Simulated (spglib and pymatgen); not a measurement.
## NdSiPd in Pnma

```cif
data_Nd12Pd12Si12
_chemical_formula_sum 'Nd12 Si12 Pd12'
_space_group_name_H-M_alt 'Pnma'
_space_group_IT_number 62
_space_group_name_Hall '-P 2ac 2n'
_cell_length_a 21.84516
_cell_length_b 4.40750
_cell_length_c 7.54914
_cell_angle_alpha 90.000
_cell_angle_beta 90.000
_cell_angle_gamma 90.000
loop_
_atom_site_label
_atom_site_type_symbol
_atom_site_symmetry_multiplicity
_atom_site_Wyckoff_symbol
_atom_site_fract_x
_atom_site_fract_y
_atom_site_fract_z
_atom_site_occupancy
Nd1 Nd 4 c 0.16740 0.75000 0.20580 1
Nd2 Nd 4 c 0.16610 0.25000 0.79610 1
Nd3 Nd 4 c 0.00200 0.25000 0.71260 1
Si1 Si 4 c 0.07110 0.25000 0.09250 1
Si2 Si 4 c 0.27280 0.25000 0.08580 1
Si3 Si 4 c 0.39360 0.25000 0.08570 1
Pd1 Pd 4 c 0.23690 0.25000 0.41820 1
Pd2 Pd 4 c 0.43580 0.25000 0.41830 1
Pd3 Pd 4 c 0.09430 0.25000 0.42060 1
```

### Question
How many optical modes are there at Γ, of which symmetry, and which show in IR and Raman spectra?

### Answer
Point group mmm, 36 atoms in the primitive cell, 108 modes. Γ = 18Ag + 9B1g + 18B2g + 9B3g + 9Au + 18B1u + 9B2u + 18B3u. Acoustic: B1u + B2u + B3u. IR active: 17B1u + 8B2u + 17B3u. Raman active: 18Ag + 9B1g + 18B2g + 9B3g. Silent: 9Au. (Labels as in phonopy's character tables, standard setting.)

Coordinates from mp-1210017 of the Materials Project (computed, not measured). Analysis: spglib and pymatgen, 0.01 Å.
